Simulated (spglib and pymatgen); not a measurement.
# Tb2CI structure problem

Input:

```cif
data_C2I2Tb4
_chemical_formula_sum 'Tb4 C2 I2'
_space_group_name_H-M_alt 'P 1'
_space_group_IT_number 1
_cell_length_a 3.77979
_cell_length_b 3.77979
_cell_length_c 14.74792
_cell_angle_alpha 90.000
_cell_angle_beta 90.000
_cell_angle_gamma 120.000
loop_
_space_group_symop_operation_xyz
  'x, y, z'
loop_
_atom_site_label
_atom_site_type_symbol
_atom_site_fract_x
_atom_site_fract_y
_atom_site_fract_z
_atom_site_occupancy
Tb1 Tb 0.66667 0.33333 0.08559 1
Tb2 Tb 0.33333 0.66667 0.91441 1
Tb3 Tb 0.33333 0.66667 0.58559 1
Tb4 Tb 0.66667 0.33333 0.41441 1
C1 C 0.00000 0.00000 0.50000 1
C2 C 0.00000 0.00000 0.00000 1
I1 I 0.66667 0.33333 0.75000 1
I2 I 0.33333 0.66667 0.25000 1
```

Problem. Reduce this cell to its standard setting and name the space group.

Solution. Hexagonal, point group 6/mmm, Pearson symbol hP8; the primitive cell holds 8 atoms. Sites, in one of the equivalent choices of origin:

Space group P6₃/mmc (No. 194); a = b = 3.7798 Å, c = 14.7479 Å, α = β = 90.00°, γ = 120.00°

| atom | site | symmetry | x | y | z |
|---|---|---|---|---|---|
| Tb | 4f | 3m. | 0.6667 | 0.3333 | 0.0856 |
| C | 2a | -3m. | 0.0000 | 0.0000 | 0.0000 |
| I | 2c | -6m2 | 0.3333 | 0.6667 | 0.2500 |

Structure: Materials Project mp-1207197, relaxed with DFT. (spglib and pymatgen; tolerance 0.01 Å.)
